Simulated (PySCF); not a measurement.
H5NO3Zr, multiplicity 1. Atoms are numbered in the order given.

```xyz
10

Zr     0.0210     0.0275     0.0000
O      1.0139     0.3151     1.6427
H      1.4789     0.7033     2.3852
O      1.0139     0.3151    -1.6427
H      1.4789     0.7033    -2.3852
O     -1.5329     1.1998     0.0000
H     -2.4441     1.4963     0.0000
N     -0.5516    -1.9442     0.0000
H     -0.7247    -2.5174     0.8251
H     -0.7247    -2.5174    -0.8251
```
Charge 0, spin multiplicity 1.

Geometry optimised at B3LYP-D3(BJ)/def2-SVP. The spin state was assumed, not searched. The structure was generated by enumeration; whether it is a known compound was not checked. The def2 effective core potentials stand for the cores of Zr; spin–orbit coupling is left out. The values are those of a single conformer.

All values below come from PySCF with HF/def2-TZVP.

```
Quantity                                                                                                       Result
---------------------------------------------------------------------------------------------  ----------------------
total energy                                                                                       -328.84559 hartree
point group                                                                                                        Cs
highest occupied level                                                                                      -10.32 eV
lowest empty level                                                                                            1.84 eV
orbital gap                                                                                                  12.16 eV
dipole moment                                                                                               0.114 e·Å
quadrupole, principal values (traceless, Buckingham form, about the centre of nuclear charge)   -5.33, 2.59, 2.74 D·Å
mean static polarisability                                                                       48.6 bohr³ (7.21 Å³)
polarisability, principal values                                                               47.3, 48.1, 50.4 bohr³
```
